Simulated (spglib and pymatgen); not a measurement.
Input:

```
Eu2Si
1.0
    7.60557     0.00000     0.00000
    0.00000     4.96434     0.00000
    0.00000     0.00000     9.36735
Eu Si
8 4
Direct
  0.52176   0.25000   0.31806
  0.47824   0.75000   0.68194
  0.97824   0.75000   0.81806
  0.02176   0.25000   0.18194
  0.65735   0.25000   0.92247
  0.34265   0.75000   0.07753
  0.84265   0.75000   0.42247
  0.15735   0.25000   0.57753
  0.74754   0.25000   0.60456
  0.25246   0.75000   0.39544
  0.75246   0.75000   0.10456
  0.24754   0.25000   0.89544
```

**Question.** Find the space group, the conventional cell and the occupied Wyckoff positions.

**Answer.** Orthorhombic, point group mmm, Pearson symbol oP12; the primitive cell holds 12 atoms. Sites, in one of the equivalent choices of origin:

Space group Pnma (No. 62); a = 7.6056 Å, b = 4.9643 Å, c = 9.3674 Å, α = β = γ = 90.00°

```csv
atom,site,symmetry,x,y,z
Eu,4c,.m.,0.0218,0.2500,0.1819
Eu,4c,.m.,0.1574,0.2500,0.5775
Si,4c,.m.,0.2475,0.2500,0.8954
```

Structure: Materials Project mp-1102477, relaxed with DFT. (spglib and pymatgen; tolerance 0.01 Å.)
